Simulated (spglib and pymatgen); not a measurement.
Total pair distribution g(r) of the ideal crystal, all pairs weighted alike, broadened by a Gaussian of σ = 0.08 Å:

```
r (Å) | g(r)
      2.4 |  0.00
      2.5 |  0.06
      2.6 | ###### 0.93
      2.7 | ####################### 3.68
      2.8 | ############################## 4.78
      2.9 | ############### 2.45
      3.0 | ######## 1.21
      3.1 | ######### 1.42
      3.2 | ######### 1.37
      3.3 | ######## 1.20
      3.4 | ############ 1.93
      3.5 | ############ 1.91
      3.6 | #### 0.56
      3.7 |  0.04
      3.8 |  0.00
      3.9 |  0.00
      4.0 |  0.00
      4.1 | # 0.08
      4.2 | #### 0.66
      4.3 | ######### 1.42
      4.4 | ####### 1.07
      4.5 | #### 0.57
      4.6 | ####### 1.07
      4.7 | ####### 1.08
      4.8 | ##### 0.84
      4.9 | #### 0.64
      5.0 | ##### 0.86
      5.1 | ########## 1.58
      5.2 | ######### 1.42
      5.3 | ######## 1.27
      5.4 | ####### 1.19
      5.5 | ########### 1.71
      5.6 | ################ 2.56
      5.7 | ############ 1.95
      5.8 | ##### 0.74
      5.9 | ## 0.33
      6.0 | ### 0.41
```

To which candidate does the pair distribution belong?
A) Zr5Ir3, P6₃/mcm (No. 193), a = b = 8.0426 Å, c = 5.5213 Å, α = β = 90.00°, γ = 120.00°
B) ZrIr, Cmcm (No. 63), a = 3.4586 Å, b = 19.6680 Å, c = 4.3106 Å, α = β = γ = 90.00°
C) IrO2, P4₂/mnm (No. 136), a = b = 4.5053 Å, c = 3.1767 Å, α = β = γ = 90.00°
D) ZrGe2, Cmcm (No. 63), a = 3.8114 Å, b = 15.2274 Å, c = 3.7743 Å, α = β = γ = 90.00°

B, ZrIr, Cmcm (No. 63), a = 3.4586 Å, b = 19.6680 Å, c = 4.3106 Å, α = β = γ = 90.00°

Other candidates: ZrGe2, DFT-relaxed, Materials Project mp-2430; Zr5Ir3, DFT-relaxed, Materials Project mp-1188697; IrO2, DFT-relaxed, Materials Project mp-2723.

Structure: Materials Project mp-568992, relaxed with DFT. Worked out with spglib and pymatgen to 0.01 Å.
